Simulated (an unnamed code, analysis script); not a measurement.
# MnPd: moments against volume, part 2 of 2

Aim: follow the moments and energy of MnPd as the cell is scaled, from three starts.

unnamed code; PBE, PAW set soft_1.

So far, largest spin moment in the atom's sphere (μB): step 2 (the collinear state) 3.89; step 4 (factor 0.82, typed moments) 3.37; step 5 (factor 0.82, starting moments cut to 30 %) 3.37.

### 6. Factor 0.94, starting moments cut to 30 %

Level of this step: unnamed-code DFT, collinear, cell scaled evenly; PBE, PAW set soft_1; PAW set soft_1 (unnamed code).

A self-consistent run from these starting moments shows which magnetic state they lead to.

The input, input.yaml:

```yaml
crystal:
  lattice:
    - [2.81826923, 0.0, 0.0]
    - [0.0, 2.81826923, 0.0]
    - [0.0, 0.0, 3.5118162]
  atoms:
    - { symbol: Mn, position: [0.0, 0.0, 0.0], spin: 1.05 }
    - { symbol: Pd, position: [0.5, 0.5, 0.5] }
magnetization:
  spin_polarized: true
kpoints:
  mp_grid: { grid: [14, 14, 12] }
hamiltonian:
  xc: pbe
  pseudopotentials: { kind: paw, paw: { folder: soft_1 } }
scf:
  occupations: { method: fermi_dirac, width: 0.05 }
  max_iter: 120
  convergence: { dr2_threshold: 1.0e-08 }
  lower_state_search: "off"
basis:
  ecutwfc: 420.0
output:
  stress: true
```

The run is started by

```console
$ dft run input.yaml --threads 1 --pin off --max-ram 2560MiB --backend cpu --events-out ev --progress --plain --runs-dir out
```

Numbers of over 12 decimals in the logs are rounded to 6 here.

The log of the run:

```text
[...]
Crystal: 2 atoms, lattice volume = 27.893 Å³
Basis set: ecut = 420 eV, 543 PW (Γ)
Bands: 22, of which v1, the nominal top of the filled ones, is band 17 counted from 1 (16 counted from 0)
Symmetry: 16 space group operations
[...]
k-points: 252 of 2352
[...]
Internal energy: -10871.959282 eV  (E = F + TS)
E sigma→0 (E₀):  -10871.963663 eV
Entropy (-TS):   -0.008762 eV (-4.381 meV/atom)
Fermi energy:    18.672969 eV
[...]
--- Stress (GPa, compression-positive) ---
       14.594328       0.000000       0.000000
        0.000000      14.594328       0.000000
        0.000000       0.000000      10.737431
  P = ⅓ Tr σ = 13.3087 GPa (133.087 kbar)
[key lines of the parts left out:]
SCF converged after 23 iterations
Magnetization: 4.2813 μB (18.6407 up, 14.3593 down)
Free energy (F): -10871.968044 eV
```

Wall time 30 s (1 thread of Arm Neoverse V2, shared host); peak memory 0.46 GiB.

It ends ferromagnetic, with 3.78 μB on the largest site.

Between step 5 and this run (scale 0.94) the value for the largest spin moment in the atom's sphere moves from 3.37 μB to 3.78 μB (+12 %).

### 7. Factor 1, no spin

input.yaml, the sections that differ from step 6:

```yaml
crystal:
  lattice:
    - [2.877, 0.0, 0.0]
    - [0.0, 2.877, 0.0]
    - [0.0, 0.0, 3.585]
  atoms:
    - { symbol: Mn, position: [0.0, 0.0, 0.0] }
    - { symbol: Pd, position: [0.5, 0.5, 0.5] }
scf:
  occupations: { method: fermi_dirac, width: 0.05 }
  max_iter: 120
  convergence: { dr2_threshold: 1.0e-08 }
# kpoints, hamiltonian, basis, output: as in step 6
# magnetization: removed
```

The log of the run:

```text
[...]
Crystal: 2 atoms, lattice volume = 29.674 Å³
Basis set: ecut = 420 eV, 575 PW (Γ)
Bands: 21, of which v1, the nominal top of the filled ones, is band 17 counted from 1 (16 counted from 0)
Symmetry: 16 space group operations
[...]
k-points: 252 of 2352
[...]
SCF converged after 11 iterations
Free energy (F): -10870.755879 eV
[...]
Internal energy: -10870.706025 eV  (E = F + TS)
E sigma→0 (E₀):  -10870.730952 eV
Entropy (-TS):   -0.049854 eV (-24.927 meV/atom)
Fermi energy:    16.855634 eV
[...]
--- Stress (GPa, compression-positive) ---
      -23.363293       0.000000       0.000000
        0.000000     -23.363293       0.000000
        0.000000       0.000000     -10.358054
  P = ⅓ Tr σ = -19.0282 GPa (-190.282 kbar)
```

The job ended after 8.7 s (1 thread; peak memory 0.39 GiB).

This is the reference without moments at this size.

### 8. Factor 1.06, no spin

Changes to input.yaml since step 7:

```diff
@@ -2,5 +2,5 @@
   lattice:
-    - [2.877, 0.0, 0.0]
-    - [0.0, 2.877, 0.0]
-    - [0.0, 0.0, 3.585]
+    - [2.93342609, 0.0, 0.0]
+    - [0.0, 2.93342609, 0.0]
+    - [0.0, 0.0, 3.65531197]
   atoms:
```

The log of the run:

```text
[...]
Crystal: 2 atoms, lattice volume = 31.454 Å³
Basis set: ecut = 420 eV, 601 PW (Γ)
Bands: 21, of which v1, the nominal top of the filled ones, is band 17 counted from 1 (16 counted from 0)
Symmetry: 16 space group operations
[...]
k-points: 252 of 2352
[...]
SCF converged after 16 iterations
Free energy (F): -10870.512669 eV
[...]
Internal energy: -10870.458503 eV  (E = F + TS)
E sigma→0 (E₀):  -10870.485586 eV
Entropy (-TS):   -0.054166 eV (-27.083 meV/atom)
Fermi energy:    15.606997 eV
[...]
--- Stress (GPa, compression-positive) ---
      -28.001868      -0.000000       0.000000
       -0.000000     -28.001868      -0.000000
        0.000000      -0.000000     -17.036307
  P = ⅓ Tr σ = -24.3467 GPa (-243.467 kbar)
```

Wall time 11 s (1 thread); peak memory 0.39 GiB.

This is the reference without moments at this size.

### 9. Factor 1.2, no spin

Changes to input.yaml since step 8:

```diff
@@ -2,5 +2,5 @@
   lattice:
-    - [2.93342609, 0.0, 0.0]
-    - [0.0, 2.93342609, 0.0]
-    - [0.0, 0.0, 3.65531197]
+    - [3.0572687, 0.0, 0.0]
+    - [0.0, 3.0572687, 0.0]
+    - [0.0, 0.0, 3.80963097]
   atoms:
```

The log of the run:

```text
[...]
Crystal: 2 atoms, lattice volume = 35.608 Å³
Basis set: ecut = 420 eV, 693 PW (Γ)
Bands: 21, of which v1, the nominal top of the filled ones, is band 17 counted from 1 (16 counted from 0)
Symmetry: 16 space group operations
[...]
k-points: 252 of 2352
[...]
SCF converged after 17 iterations
Free energy (F): -10869.792428 eV
[...]
Internal energy: -10869.729077 eV  (E = F + TS)
E sigma→0 (E₀):  -10869.760752 eV
Entropy (-TS):   -0.063351 eV (-31.675 meV/atom)
Fermi energy:    13.189049 eV
[...]
--- Stress (GPa, compression-positive) ---
      -32.529258       0.000000       0.000000
        0.000000     -32.529258       0.000000
        0.000000       0.000000     -24.969655
  P = ⅓ Tr σ = -30.0094 GPa (-300.094 kbar)
```

Elapsed: 14 s, on 1 thread; peak memory 0.41 GiB.

This is the reference without moments at this size.

The other 21 runs of this kind were made alike; their results stand in the table below.

### 10. All sizes

```tsv
factor	E typed (meV/atom)	E small	E no spin	largest moment, typed (μB)	small	state, typed	state, small
0.82	363.0	363.0	595.0	3.37	3.37	ferromagnetic	ferromagnetic
0.88	157.6	157.6	538.5	3.64	3.64	ferromagnetic	ferromagnetic
0.94	45.1	45.1	566.7	3.78	3.78	ferromagnetic	ferromagnetic
0.97	16.2	16.2	603.3	3.84	3.84	ferromagnetic	ferromagnetic
1	2.0	2.0	651.2	3.89	3.89	ferromagnetic	ferromagnetic
1.03	0.0	0.0	708.3	3.94	3.94	ferromagnetic	ferromagnetic
1.06	8.3	8.3	772.8	3.99	3.99	ferromagnetic	ferromagnetic
1.12	49.2	49.2	918.1	4.07	4.07	ferromagnetic	ferromagnetic
1.2	139.0	139.0	1132.9	4.18	4.18	ferromagnetic	ferromagnetic
```

### 11. Results

| Item | Value |
| --- | --- |
| lowest run | factor 1.03, typed moments |
| largest moment, typed start | 3.37 μB at 0.82 to 4.18 μB at 1.2 |
| gain by magnetism | 232.0 to 993.9 meV/atom |

**Reading.** From a factor of 0.82 to 1.2 the largest moment goes from 3.4 to 4.18 μB. The moment grows with the cell, as narrower bands favour. Site moments are taken in spheres that grow with the cell. Both magnetic starts, which share one pattern of signs, end on one state at every size; other orders were not tried. Without spin the lowest energy lies at 0.88, under the magnetic state's 1.03: moments expand the cell. The cell's shape and the atoms were not relaxed. The 27 scaled-cell runs took 9.1 min of wall time, added up.

[Logs and program files are shortened in this print: banners, set-up blocks, solver, clock and traceback lines can be left out without a mark of their own.]

[Logs are printed without paths, hosts, clocks, repeated set-up lines and the standing remarks that a program may print on its own settings, such as how far it seeks lower states.]

[Hosts, paths, dates, database ids (printed as entryN), source tags and the programs' standing remarks are cut or masked in the printed files.]

[Where the input sets lower_state_search to off, the program did not look for lower states, so one may exist.]
